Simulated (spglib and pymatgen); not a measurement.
Total pair distribution g(r) of the ideal crystal, all pairs weighted alike, broadened by a Gaussian of σ = 0.08 Å:

```
r (Å) | g(r)
      2.7 |  0.00
      2.8 |  0.01
      2.9 | ## 0.31
      3.0 | ########## 1.93
      3.1 | #################### 3.96
      3.2 | ############# 2.59
      3.3 | ## 0.47
      3.4 | # 0.24
      3.5 | ############ 2.22
      3.6 | ############################## 5.80
      3.7 | ######################## 4.73
      3.8 | ######### 1.74
      3.9 | #### 0.78
      4.0 | # 0.19
      4.1 |  0.01
      4.2 |  0.00
      4.3 |  0.00
      4.4 |  0.00
      4.5 |  0.00
      4.6 |  0.00
      4.7 |  0.00
      4.8 |  0.00
      4.9 |  0.02
      5.0 | # 0.11
      5.1 | # 0.14
      5.2 | ## 0.39
      5.3 | ########### 2.16
      5.4 | ############### 2.86
      5.5 | ###### 1.18
      5.6 | ######### 1.71
      5.7 | ############# 2.54
      5.8 | ######### 1.83
      5.9 | ## 0.47
      6.0 | # 0.14
```

Question: To which candidate does the pair distribution belong?
A) Mg2Ge, Fm-3m (No. 225), a = b = c = 6.3686 Å, α = β = γ = 90.00°
B) MgSe, Fm-3m (No. 225), a = b = c = 5.4675 Å, α = β = γ = 90.00°
C) LaMg2, P6₃/mmc (No. 194), a = b = 6.2161 Å, c = 10.1291 Å, α = β = 90.00°, γ = 120.00°

Answer: C, LaMg2, P6₃/mmc (No. 194), a = b = 6.2161 Å, c = 10.1291 Å, α = β = 90.00°, γ = 120.00°

Other candidates: MgSe, DFT-relaxed, Materials Project mp-10760; Mg2Ge, DFT-relaxed, Materials Project mp-408.

The structure is the DFT-relaxed one (GGA, GGA+U or r2SCAN) of Materials Project entry mp-1095697. (spglib and pymatgen; tolerance 0.01 Å.)
